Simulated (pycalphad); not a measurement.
CALPHAD calculation (pycalphad, COST 507 light-alloy database (1999)), 1 atm. The database dates from 1999; later assessments differ in places, in temperatures and in the compounds included. Phase fractions are per mole of atoms.

Give the equilibrium state of Ta-0.08089Al (wt.%) at 302 °C.


```
T = 575.00 K, P = 101325 Pa, N = 1 mol of atoms
G = -26806 J/mol, H = 6758 J/mol, S = 58.37 J/(mol K)  (SER reference)
chemical potentials (J/mol): Ta -26439, Al -94478
phase             fraction      x(Ta)      x(Al)
BCC_A2              0.9852     0.9985     0.0015
SIGMA               0.0148     0.7333     0.2667
```

Database names, with the compositions (at.%) that they take in these runs: SIGMA: Ta 73 Al 27. BCC_A2 is bcc.
